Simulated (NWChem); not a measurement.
C$_{2}$H$_{3}$BFNO; SMILES CB(F)OC#N

```xyz
9

C      0.6282     2.1956     0.0003
B     -0.0571     0.8054    -0.0002
F     -1.3648     0.6415    -0.0001
O      0.7210    -0.3509    -0.0005
C      0.2471    -1.5482     0.0000
N     -0.1107    -2.6507     0.0003
H      0.3032     2.7697     0.8834
H      0.2969     2.7742    -0.8775
H      1.7236     2.1334    -0.0035
```
Atoms are numbered in this order, from 1.

Program: NWChem. Structure relaxed at the PBE0/def2-SVP level. Total energies of different functionals are on different scales.

```json
[
 {"level": "PBE/def2-TZVP", "energy (Ha)": "-332.5288", "highest occupied level (eV)": "-7.79", "orbital gap (eV)": "6.13", "dipole (D)": "4.63"},
 {"level": "B3LYP/def2-TZVP", "energy (Ha)": "-332.9141", "highest occupied level (eV)": "-8.94", "orbital gap (eV)": "8.07", "dipole (D)": "4.70"},
 {"level": "PBE0/def2-TZVP", "energy (Ha)": "-332.5366", "highest occupied level (eV)": "-9.19", "orbital gap (eV)": "8.58", "dipole (D)": "4.74"},
 {"level": "Hartree-Fock/def2-TZVP", "energy (Ha)": "-331.1519", "highest occupied level (eV)": "?", "orbital gap (eV)": "?", "dipole (D)": "?"},
 {"level": "LDA (Slater exchange, VWN5)/def2-TZVP", "energy (Ha)": "-330.3141", "highest occupied level (eV)": "-8.04", "orbital gap (eV)": "6.06", "dipole (D)": "4.71"},
 {"level": "CAM-B3LYP/def2-TZVP", "energy (Ha)": "-332.7812", "highest occupied level (eV)": "-10.63", "orbital gap (eV)": "11.15", "dipole (D)": "4.74"}
]
```

Problem. Complete the blanks.

Solution. 
- Hartree-Fock/def2-TZVP, highest occupied level (eV): -12.44
- Hartree-Fock/def2-TZVP, orbital gap (eV): 14.82
- Hartree-Fock/def2-TZVP, dipole (D): 4.99
